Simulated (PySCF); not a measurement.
Gas-phase reaction: 4 SnH₂ + 4 HCl → SnCl₄ + 3 SnH₄

Method: PySCF energies plus ideal-gas RRHO corrections (1 bar). † marks an energy on the PBE0/def2-TZVP geometry and frequencies; other levels use their own. All species are closed-shell singlets. Sn: scalar-relativistic def2 core potential, no spin-orbit coupling. SnH₂: computed as isolated molecules; such fragments, hydroxides, amides, oligomers or adducts are transient or little studied in the gas.

PBE/def2-TZVP† gives ΔH°(298 K) = -583 kJ.

What do r2SCAN/def2-TZVP†, PBE0/def2-TZVP, PBE/def2-SVP give?

r2SCAN/def2-TZVP†: -665 kJ; PBE0/def2-TZVP: -627 kJ; PBE/def2-SVP: -600 kJ. For scale, ΔH°(298 K) is -583 kJ at this level, -636 kJ at ωB97M-V/def2-TZVP†, and runs from -722 to -198 kJ over the 18 levels computed.
